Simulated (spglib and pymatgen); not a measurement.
```cif
data_F4O12Rb4S4
_chemical_formula_sum 'Rb4 S4 O12 F4'
_space_group_name_H-M_alt 'Pnma'
_space_group_IT_number 62
_space_group_name_Hall '-P 2ac 2n'
_cell_length_a 9.06637
_cell_length_b 6.23194
_cell_length_c 7.74486
_cell_angle_alpha 90.000
_cell_angle_beta 90.000
_cell_angle_gamma 90.000
loop_
_atom_site_label
_atom_site_type_symbol
_atom_site_symmetry_multiplicity
_atom_site_Wyckoff_symbol
_atom_site_fract_x
_atom_site_fract_y
_atom_site_fract_z
_atom_site_occupancy
Rb1 Rb 4 c 0.32502 0.25000 0.15796 1
S1 S 4 c 0.06103 0.75000 0.19797 1
O1 O 8 d 0.08810 0.55319 0.29446 1
O2 O 4 c 0.06733 0.25000 0.91264 1
F1 F 4 c 0.19974 0.75000 0.05804 1
```

Q: Do the factor-group analysis of the Γ-point phonons.

A: Point group mmm, 24 atoms in the primitive cell, 72 modes. Γ = 11Ag + 7B1g + 11B2g + 7B3g + 7Au + 11B1u + 7B2u + 11B3u. Acoustic: B1u + B2u + B3u. IR active: 10B1u + 6B2u + 10B3u. Raman active: 11Ag + 7B1g + 11B2g + 7B3g. Silent: 7Au. (Labels as in phonopy's character tables, standard setting.)

The structure is the DFT-relaxed one (GGA, GGA+U or r2SCAN) of Materials Project entry mp-1219578. By spglib and pymatgen, symprec 0.01 Å.
